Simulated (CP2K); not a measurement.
Band structure of MgGa (C2/m, 4 atoms in the cell).

```xyz
4
Lattice="5.7800 0.0000 0.0000 5.0196 2.8657 0.0000 -1.8552 -0.4923 4.7021" Properties=species:S:1:pos:R:3 pbc="T T T"
Mg     2.7609     0.7326     3.3408
Mg     6.1835     1.6408     1.3613
Ga    -0.1079    -0.0286     3.7110
Ga     9.0524     2.4021     0.9911
```

Computed with PBEsol, GPW, DZVP-MOLOPT-SR-GTH basis, GTH-PBE potentials (GTH_POTENTIALS) (CP2K).

Settings: CUTOFF = 1000 Ry; REL_CUTOFF = 50 Ry; SMEAR/METHOD = GAUSSIAN; SIGMA = 0.05 eV; KPOINTS/SCHEME = MONKHORST-PACK 7 7 4; GAMMA_CENTERED = T; XC_FUNCTIONAL = PBE:PBESOL; Mg/BASIS_SET = DZVP-MOLOPT-SR-GTH-q10; Mg/POTENTIAL = GTH-PBE-q10; Ga/BASIS_SET = DZVP-MOLOPT-SR-GTH-q13; Ga/POTENTIAL = GTH-PBE-q13; METHOD = GPW; EPS_DEFAULT = 1e-11; EXTRAPOLATION = USE_GUESS.

The starting cell comes from a database of computed structures (which also holds hypothetical and non-ambient phases and stackings), without a prior relaxation at this level. Values carry the incompleteness of an atom-centred basis. The potentials were made for another functional than the one used.

Levels in eV from the Fermi level, bands 20 to 25:
| point | 20 | 21 | 22 | 23 | 24 | 25 |
|---|---|---|---|---|---|---|
| X | -4.58 | -2.49 | -2.05 | 0.62 | 0.70 | 2.07 |
| Γ | -5.21 | -3.48 | -2.52 | -1.89 | -0.76 | -0.65 |

Bands cross the Fermi level along this path, so the cell is metallic at this level.

Higher empty bands are left out: an atom-centred basis made for the valence describes them poorly.
